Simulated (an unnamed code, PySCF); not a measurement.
Process, species as SMILES: Cc1cccc(C)n1 + 11 [H][H] (H2) → 7 C (CH4) + N (NH3)
Structures are relaxed separately at B3LYP-D3(BJ)/def2-TZVP in the unnamed code. Frequencies are from the unnamed code or PySCF. Unstable Hartree-Fock reference: Cc1cccc(C)n1.

Property: energy of full hydrogenation (enthalpy at 298 K, with B3LYP-D3(BJ) rigid-rotor harmonic-oscillator terms), in eV. Correlated levels leave the core frozen unless marked. Spin-orbit coupling is left out. Non-relativistic. CBS(X,Y): correlation extrapolated as X^-3; Hartree-Fock from the larger set. The bracket is a focal-point correction in the basis named.

```tsv
level	program	energy of full hydrogenation (eV)
B97M-V/def2-TZVPD	unnamed code	-6.88
```

What does RI-MP2/CBS(aug-cc-pVTZ,aug-cc-pVQZ)+[CCSD(T)-MP2]/aug-cc-pVTZ (unnamed code) give?

-6.53 eV, so B97M-V/def2-TZVPD differs from it by -0.35 eV.
